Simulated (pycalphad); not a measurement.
CALPHAD calculation (pycalphad, COST 507 light-alloy database (1999)), 1 atm. The database dates from 1999; later assessments differ in places, in temperatures and in the compounds included. Phase fractions are per mole of atoms. Diffusion is slow at the low end, where real alloys seldom reach equilibrium.

Problem. Give the equilibrium state of Al-45.54Cr (at.%) at 902 °C.

Solution. AL8CR5_L, fraction 0.706, with 38.5 Cr at.%; bcc, fraction 0.294, with 62.5 Cr at.%.

Problem. Give the equilibrium state of Al-45.54Cr (at.%) at 227 °C.

Solution. AL8CR5_L, fraction 0.749, with 38.5 Cr at.%; ALCR2, fraction 0.251, with 66.7 Cr at.%.

Database names, with the compositions (at.%) that they take in these runs: AL8CR5_L: Al 62 Cr 38; ALCR2: Cr 67 Al 33.
